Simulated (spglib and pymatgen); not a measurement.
## NaLaCuTe$_{4}$ structure problem

A powder of NaLaCuTe$_{4}$ is tetragonal.

Simulated powder pattern, Cu Kα, λ = 1.54184 Å (kinematic, ideal powder, no thermal factors, no anomalous dispersion; the 18 strongest lines at most, above 1 %, up to 2θ = 90°):

```tsv
2θ (°)	I/Imax (%)
4.43	15
13.33	14
24.04	9.9
26.84	47
28.68	10
29.73	60
33.65	100
37.49	10
40.48	52
46.47	17
49.24	28
50.15	8.6
53.62	10
58.58	17
65.57	10
67.06	12
69.28	21
77.87	7.4
```

Index the lines and give the lattice centring and cell parameters.

Centring P, a = b = 4.4572 Å, c = 19.9271 Å, α = β = γ = 90.00°. Lines: 4.43° (001), 13.33° (003), 24.04° (103), 26.84° (006)+(104), 28.68° (111), 29.73° (112), 33.65° (114)+(106), 37.49° (107), 40.48° (200), 46.47° (118), 49.24° (206)+(214), 50.15° (1 0 10), 53.62° (216), 58.58° (220), 65.57° (226)+(304), 67.06° (312), 69.28° (314)+(306), 77.87° (318). The structure behind the pattern has space group P4/nmm, origin choice 1 (No. 129); the lines alone need not fix it.

Structure: Materials Project mp-1209963, relaxed with DFT. Analysis: spglib and pymatgen, 0.01 Å.
